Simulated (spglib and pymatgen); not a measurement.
## Cs2NaIrF6: one structure

This cell was written in a non-standard basis with a shifted origin.

```cif
data_Cs2F6IrNa
_chemical_formula_sum 'Cs2 F6 Ir1 Na1'
_space_group_name_H-M_alt 'P 1'
_space_group_IT_number 1
_cell_length_a 10.91761
_cell_length_b 6.30329
_cell_length_c 10.91761
_cell_angle_alpha 30.000
_cell_angle_beta 33.557
_cell_angle_gamma 30.000
loop_
_space_group_symop_operation_xyz
  'x, y, z'
loop_
_atom_site_label
_atom_site_type_symbol
_atom_site_fract_x
_atom_site_fract_y
_atom_site_fract_z
_atom_site_occupancy
Cs1 Cs 0.72555 0.06029 0.74958 1
Cs2 Cs 0.22555 0.56029 0.24958 1
F1 F 0.20613 0.11855 0.23016 1
F2 F 0.74497 0.04087 0.23016 1
F3 F 0.74497 0.50203 0.76900 1
F4 F 0.74497 0.57971 0.23016 1
F5 F 0.20613 0.04087 0.76900 1
F6 F 0.20613 0.57971 0.76900 1
Ir1 Ir 0.97555 0.81029 0.99958 1
Na1 Na 0.47555 0.31029 0.49958 1
```

Q: What is the symmetry of this crystal? Give space group, standard cell and sites.

A: Cubic, point group m-3m, Pearson symbol cF40; the primitive cell holds 10 atoms. Sites, in one of the equivalent choices of origin:

Space group Fm-3m (No. 225); a = b = c = 8.914 Å, α = β = γ = 90.00°

| atom | site | symmetry | x | y | z |
|---|---|---|---|---|---|
| Cs | 8c | -43m | 0.2500 | 0.2500 | 0.2500 |
| Na | 4b | m-3m | 0.5000 | 0.5000 | 0.5000 |
| Ir | 4a | m-3m | 0.0000 | 0.0000 | 0.0000 |
| F | 24e | 4m.m | 0.0000 | 0.0000 | 0.2306 |

Coordinates from mp-1112014 of the Materials Project (computed, not measured). Worked out with spglib and pymatgen to 0.01 Å.
